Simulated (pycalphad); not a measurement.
Computed with pycalphad from the COST 507 light-alloy database (1999), at 1 atm. The database dates from 1999; later assessments differ in places, in temperatures and in the compounds included. The system is extrapolated from its subsystems; higher-order compounds may be missing. Amounts are mole fractions of atoms.

Question: Give the equilibrium state of Al-0.36Fe-2.19Cu (at.%) at 625 K.

Answer: fcc, fraction 0.929, with <0.01 Fe, 0.38 Cu at.%; ALCU_THETA, fraction 0.056, with no Fe, 33.0 Cu at.%; AL13FE4, fraction 0.015, with 23.6 Fe, no Cu at.%.

Question: Give the equilibrium state of Al-0.36Fe-2.19Cu (at.%) at 850 K.

Answer: fcc, fraction 0.932, with 0.01 Fe, 1.6 Cu at.%; liquid, fraction 0.053, with 0.05 Fe, 13.4 Cu at.%; AL13FE4, fraction 0.015, with 23.7 Fe, no Cu at.%.

Database names, with the compositions (at.%) that they take in these runs: AL13FE4: Al 76 Fe 24; ALCU_THETA: Al 67 Cu 32. An entry "none" or "no" means that the model of the phase leaves that element out.
